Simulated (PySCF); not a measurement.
GeH8N2Si, SMILES N[SiH2][NH][GeH3].

Coordinates come from a r2SCAN-D4/def2-SVP optimisation. The structure was generated by enumeration, and PubChem lists no compound with its InChIKey, so it may never have been made. One conformer was computed; it need not be the lowest.

Calculation: HF/def2-TZVP (PySCF).

Isolated molecule, no solvent.

Computed frontier levels, gap, dipole moment and polarisability:
The highest occupied level is -10.46 eV and the lowest empty level is 3.36 eV. The orbital gap is 13.82 eV. The dipole moment is 1.07 D, the quadrupole, principal values (traceless, Buckingham form, about the centre of nuclear charge) is -3.69, -2.53, 6.22 D·Å and the mean static polarisability is 65.0 bohr³ (9.63 Å³). The polarisability, principal values comes out as 58.3, 61.4, 75.3 bohr³.
